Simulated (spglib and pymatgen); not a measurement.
An unreduced description of a crystal follows.

```
CELL_PARAMETERS angstrom
      2.49649    -1.44135    -8.01374
      0.00000     2.88270    -8.01374
      0.00000     2.88270    16.02747
ATOMIC_POSITIONS crystal
  La 0.30596 0.97446 0.32049
  La 0.30596 0.12150 0.17345
  Mg 0.30596 0.25830 0.03665
  Ni 0.30596 0.45010 0.84485
  Ni 0.80246 0.53270 0.25875
  Ni 0.30596 0.61603 0.67892
  Ni 0.30596 0.20270 0.59495
  Ni 0.80946 0.53270 0.76225
  Ni 0.80326 0.70000 0.09225
  Ni 0.30596 0.03620 0.76225
  Ni 0.30596 0.78363 0.51132
  Ni 0.80866 0.70000 0.59495
```

Q: Determine the space group and list the independent atoms.

A: Trigonal, point group 3m, Pearson symbol hR12; the primitive cell holds 12 atoms. Sites, in one of the equivalent choices of origin:

Space group R3m, hexagonal axes (No. 160); a = 4.9930 Å, b = 4.9930 Å, c = 24.0412 Å, α = 90.00°, β = 90.00°, γ = 120.00°

| atom | site | symmetry | x | y | z |
|---|---|---|---|---|---|
| La | 3a | 3m | 0.0000 | 0.0000 | 0.0041 |
| La | 3a | 3m | 0.0000 | 0.0000 | 0.8571 |
| Mg | 3a | 3m | 0.0000 | 0.0000 | 0.1409 |
| Ni | 3a | 3m | 0.0000 | 0.0000 | 0.6662 |
| Ni | 3a | 3m | 0.0000 | 0.0000 | 0.3327 |
| Ni | 9b | .m | 0.1655 | 0.3310 | 0.2498 |
| Ni | 9b | .m | 0.0018 | 0.5009 | 0.0835 |
| Ni | 3a | 3m | 0.0000 | 0.0000 | 0.4986 |

The structure is the DFT-relaxed one (GGA, GGA+U or r2SCAN) of Materials Project entry mp-1223423. By spglib and pymatgen, symprec 0.01 Å.
